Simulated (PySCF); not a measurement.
Gas-phase reaction: BH₂Cl + BCl + 2 Cl = 2 BHCl₂

Method: PySCF energies plus ideal-gas RRHO corrections (1 bar). † marks an energy on the PBE0/def2-TZVP geometry and frequencies; other levels use their own. CCSD(T) freezes the core. 6-31G* has spherical d functions here. Open shells (unrestricted): Cl (multiplicity 2, electronic degeneracy 6); the rest are closed-shell singlets. Spin-orbit splitting is ignored; it lowers the true energy and changes the entropy of Cl. B3LYP is the form with VWN-RPA correlation. BH₂Cl: computed as isolated molecules; such fragments, hydroxides, amides, oligomers or adducts are transient or little studied in the gas. CCSD(T) isn't extrapolated to the basis-set limit; its ΔH°(298 K) is -809.1 kJ in def2-SVP and -820.9 kJ in def2-TZVPP. The harmonic model lacks anharmonicity and excited electronic states, which grow with temperature; levels with a mode under 35 cm⁻¹ are left out.

ΔH° and ΔS° at 298 K: B3LYP/6-31G* -831 kJ, -248 J/K; B3LYP/def2-TZVP† -828 kJ, -248 J/K; BLYP/def2-TZVP† -817 kJ, -248 J/K; CCSD(T)/def2-TZVPP† -821 kJ, -248 J/K; HF/6-31G* -667 kJ, -249 J/K.

Q: With the heat capacities included, give log10 K (1 bar) at 800, 1000, 1200, 1600, 1800 K from B3LYP/6-31G*, B3LYP/def2-TZVP†, BLYP/def2-TZVP†, CCSD(T)/def2-TZVPP†, HF/6-31G*.

A: 
| T (K) | B3LYP/6-31G* | B3LYP/def2-TZVP† | BLYP/def2-TZVP† | CCSD(T)/def2-TZVPP† | HF/6-31G* |
|---|---|---|---|---|---|
| 800 | 41.2 | 41.0 | 40.2 | 40.5 | 30.4 |
| 1000 | 30.3 | 30.1 | 29.5 | 29.7 | 21.6 |
| 1200 | 23.0 | 22.9 | 22.4 | 22.6 | 15.8 |
| 1600 | 14.0 | 13.9 | 13.5 | 13.6 | 8.5 |
| 1800 | 10.9 | 10.9 | 10.5 | 10.7 | 6.1 |
